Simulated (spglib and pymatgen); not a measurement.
## Er(SiIr)₂: one structure

```cif
data_Er2Ir4Si4
_chemical_formula_sum 'Er2 Si4 Ir4'
_space_group_name_H-M_alt 'I4/mmm'
_space_group_IT_number 139
_space_group_name_Hall '-I 4 2'
_cell_length_a 4.05524
_cell_length_b 4.05524
_cell_length_c 9.85675
_cell_angle_alpha 90.000
_cell_angle_beta 90.000
_cell_angle_gamma 90.000
loop_
_atom_site_label
_atom_site_type_symbol
_atom_site_symmetry_multiplicity
_atom_site_Wyckoff_symbol
_atom_site_fract_x
_atom_site_fract_y
_atom_site_fract_z
_atom_site_occupancy
Er1 Er 2 a 0.00000 0.00000 0.00000 1
Si1 Si 4 e 0.00000 0.00000 0.37908 1
Ir1 Ir 4 d 0.00000 0.50000 0.25000 1
```

Q: Compute the powder pattern for Cu Kα radiation (λ = 1.54184 Å).

A: Simulated powder pattern, Cu Kα, λ = 1.54184 Å (kinematic, ideal powder, no thermal factors, no anomalous dispersion; the 30 strongest lines at most, above 1 %, up to 2θ = 90°):

```json
[
 {"2θ (°)": "18.00", "d (Å)": "4.928", "I/Imax (%)": "20", "hkl": "(002)"},
 {"2θ (°)": "23.73", "d (Å)": "3.750", "I/Imax (%)": "14", "hkl": "(101)"},
 {"2θ (°)": "31.19", "d (Å)": "2.867", "I/Imax (%)": "5.9", "hkl": "(110)"},
 {"2θ (°)": "35.15", "d (Å)": "2.553", "I/Imax (%)": "15", "hkl": "(103)"},
 {"2θ (°)": "36.24", "d (Å)": "2.478", "I/Imax (%)": "100", "hkl": "(112)"},
 {"2θ (°)": "36.46", "d (Å)": "2.464", "I/Imax (%)": "20", "hkl": "(004)"},
 {"2θ (°)": "44.69", "d (Å)": "2.028", "I/Imax (%)": "34", "hkl": "(200)"},
 {"2θ (°)": "48.55", "d (Å)": "1.875", "I/Imax (%)": "6.6", "hkl": "(202)"},
 {"2θ (°)": "48.72", "d (Å)": "1.869", "I/Imax (%)": "10", "hkl": "(114)"},
 {"2θ (°)": "51.22", "d (Å)": "1.784", "I/Imax (%)": "4.0", "hkl": "(211)"},
 {"2θ (°)": "51.55", "d (Å)": "1.773", "I/Imax (%)": "5.4", "hkl": "(105)"},
 {"2θ (°)": "55.97", "d (Å)": "1.643", "I/Imax (%)": "1.2", "hkl": "(006)"},
 {"2θ (°)": "58.10", "d (Å)": "1.588", "I/Imax (%)": "7.0", "hkl": "(213)"},
 {"2θ (°)": "58.99", "d (Å)": "1.566", "I/Imax (%)": "20", "hkl": "(204)"},
 {"2θ (°)": "65.05", "d (Å)": "1.434", "I/Imax (%)": "11", "hkl": "(220)"},
 {"2θ (°)": "65.48", "d (Å)": "1.425", "I/Imax (%)": "18", "hkl": "(116)"},
 {"2θ (°)": "68.11", "d (Å)": "1.377", "I/Imax (%)": "2.5", "hkl": "(222)"},
 {"2θ (°)": "70.56", "d (Å)": "1.335", "I/Imax (%)": "4.2", "hkl": "(215)"},
 {"2θ (°)": "73.91", "d (Å)": "1.282", "I/Imax (%)": "1.2", "hkl": "(310)"},
 {"2θ (°)": "74.31", "d (Å)": "1.276", "I/Imax (%)": "2.2", "hkl": "(206)"},
 {"2θ (°)": "76.15", "d (Å)": "1.250", "I/Imax (%)": "1.6", "hkl": "(303)"},
 {"2θ (°)": "76.80", "d (Å)": "1.241", "I/Imax (%)": "24", "hkl": "(312)"},
 {"2θ (°)": "76.94", "d (Å)": "1.239", "I/Imax (%)": "9.5", "hkl": "(224)"},
 {"2θ (°)": "77.47", "d (Å)": "1.232", "I/Imax (%)": "3.4", "hkl": "(008)"},
 {"2θ (°)": "85.33", "d (Å)": "1.138", "I/Imax (%)": "4.6", "hkl": "(314)"},
 {"2θ (°)": "87.50", "d (Å)": "1.115", "I/Imax (%)": "1.2", "hkl": "(305)"},
 {"2θ (°)": "87.76", "d (Å)": "1.112", "I/Imax (%)": "1.0", "hkl": "(217)"}
]
```

Structure: Materials Project mp-3907, relaxed with DFT. Worked out with spglib and pymatgen to 0.01 Å.
